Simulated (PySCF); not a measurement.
Gas-phase reaction: SiCl3F + SiH4 = SiHCl + SiH2Cl2 + HF

Energies from PySCF, thermal terms from the rigid-rotor harmonic-oscillator model, ideal gas at 1 bar. † marks an energy on the PBE0/def2-TZVP geometry and frequencies; other levels use their own. MP2 freezes the core. 6-31G* has spherical d functions here. All species are closed-shell singlets. B3LYP is the form with VWN-RPA correlation. SiHCl: computed as isolated molecules; such fragments, hydroxides, amides, oligomers or adducts are transient or little studied in the gas. MP2 isn't extrapolated to the basis-set limit; its ΔH°(298 K) is 348.1 kJ in def2-SVP and 349.4 kJ in def2-TZVPP. The harmonic model lacks anharmonicity and excited electronic states, which grow with temperature; levels with a mode under 35 cm⁻¹ are left out.

```
level             ΔE electronic, kJ  ΔH°(298 K), kJ  ΔS°(298 K), J/K  ΔG°(1400 K), kJ
----------------  -----------------  --------------  ---------------  ---------------
B3LYP/def2-TZVP†                327             325              176               83
BLYP/def2-TZVP†                 309             308              176               66
HF/6-31G*                       351             349              178              103
HF/def2-TZVP†                   342             340              176               99
MP2/def2-SVP†                   350             348              176              106
PBE/def2-SVP                    341             339              174              100
PBE0/def2-TZVP                  340             338              176               96
```
ΔH° is lowest at BLYP/def2-TZVP† and highest at HF/6-31G*. No reference value is set beside these.
